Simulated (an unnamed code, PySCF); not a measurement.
C2H2, SMILES C=[C] (connectivity only; charge and spin as stated), neutral, multiplicity 1.

Coordinates come from a PBE0-D3(BJ)/def2-TZVPD optimisation. The isomer is the one that the SMILES or the coordinates give; other isomers of the formula were not compared.

Two levels are set side by side: PBE/def2-TZVPD (unnamed code) and EOM-CCSD/aug-cc-pVDZ (PySCF). PBE by ΔSCF, the other level by its IP root; same geometry, the bases differ. Differences are taken from unrounded values.

```
quantity                           PBE
-------------------------------  -----
vertical ionisation energy (eV)  11.12
```

**Question.** These are the PBE values. What does EOM-CCSD give? (The exact figures need the calculation; the answer reports its results.)

**Answer.** 
```csv
quantity,EOM-CCSD,PBE minus EOM-CCSD
vertical ionisation energy (eV),11.27,-0.15
```

Here PBE gives about what the other level gives.
